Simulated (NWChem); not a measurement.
System meant: C₂H₄F₂OSi; SMILES O[Si@H](F)/C=C\F

NWChem input:

```
start job
memory heap 200 mb stack 900 mb global 1100 mb
geometry units angstroms noautoz
  O      1.582256    -0.579014     0.149039
  Si    -0.004851    -0.940169     0.379753
  F     -0.549947    -1.897174    -0.814438
  C     -1.057832     0.594873     0.376557
  C     -0.663247     1.789775    -0.053489
  F      0.562885     2.008750    -0.546310
  H      1.759942     0.225092    -0.350353
  H     -0.137961    -1.717362     1.630843
  H     -2.089904     0.551454     0.740176
  H     -1.259906     2.707923    -0.065811
end
basis spherical
  O library def2-svp
  Si library def2-svp
  F library def2-svp
  C library def2-svp
  H library def2-svp
end
dft
  xc pbe0
  iterations 4
  mulliken
end
task dft energy
```

End of the output:

```
    Atom       Charge   Shell Charges
 -----------   ------   -------------------------------------------------------
    1 O    8     8.20   1.97  0.87  0.59  2.71  2.04  0.01
    2 Si  14    13.40   2.00  1.92  0.60  0.29  5.81  1.22  0.85  0.72
    3 F    9     9.21   1.98  1.02  0.77  3.21  2.23  0.01
    4 C    6     6.30   1.97  0.63  0.35  1.93  1.36  0.06
    5 C    6     5.88   1.97  0.61  0.31  1.76  1.05  0.18
    6 F    9     9.07   1.98  1.01  0.73  3.21  2.12  0.01
    7 H    1     0.92   0.55  0.18  0.19
    8 H    1     1.10   0.65  0.43  0.02
    9 H    1     0.94   0.61  0.25  0.07
   10 H    1     0.97   0.64  0.26  0.07

 center of mass
 --------------
 x =   0.03021980 y =  -0.02678721 z =  -0.05848644

 moments of inertia (a.u.)
 ------------------
         913.390002877802           0.000000000000          -0.000000000000
           0.000000000000         381.368457202117          -0.000000000000
          -0.000000000000          -0.000000000000        1100.306012377389

     Multipole analysis of the density
     ---------------------------------

     L   x y z        total         alpha         beta         nuclear
     -   - - -        -----         -----         ----         -------
     0   0 0 0     -0.000000    -28.000000    -28.000000     56.000000

     1   1 0 0     -0.536229     -0.268114     -0.268114      0.000000
     1   0 1 0      1.068375      0.534188      0.534188      0.000000
     1   0 0 1      0.253720      0.126860      0.126860     -0.000000

     2   2 0 0    -29.256072    -93.306177    -93.306177    157.356283
     2   1 1 0     -1.145028      4.822755      4.822755    -10.790538
     2   1 0 1     -2.020850      1.375730      1.375730     -4.772310
     2   0 2 0    -29.963720   -221.747487   -221.747487    413.531253
     2   0 1 1     -1.224771      2.027333      2.027333     -5.279437
     2   0 0 2    -30.926509    -42.042318    -42.042318     53.158127

 ------------------------------------------------------------------------
 dft energy failed                                                                                  0
 ------------------------------------------------------------------------
 ------------------------------------------------------------------------
  current input line :
    27: task dft energy
 ------------------------------------------------------------------------
 ------------------------------------------------------------------------
 This type of error is most commonly associated with calculations not reaching convergence criteria
 ------------------------------------------------------------------------
 For more information see the NWChem manual at https://nwchemgit.github.io

0:dft energy failed:Received an Error in Communication
```

**Question.** Find the fault in this run and fix the input.

**Answer.** Convergence was not reached. Cause: the SCF was allowed too few iterations. This input runs:
```
start job
memory heap 200 mb stack 900 mb global 1100 mb
geometry units angstroms noautoz
  O      1.582256    -0.579014     0.149039
  Si    -0.004851    -0.940169     0.379753
  F     -0.549947    -1.897174    -0.814438
  C     -1.057832     0.594873     0.376557
  C     -0.663247     1.789775    -0.053489
  F      0.562885     2.008750    -0.546310
  H      1.759942     0.225092    -0.350353
  H     -0.137961    -1.717362     1.630843
  H     -2.089904     0.551454     0.740176
  H     -1.259906     2.707923    -0.065811
end
basis spherical
  * library def2-svp
end
dft
  xc pbe0
  iterations 150
  mulliken
end
task dft energy
```
It converges to -642.25771 Ha (PBE0/def2-SVP).
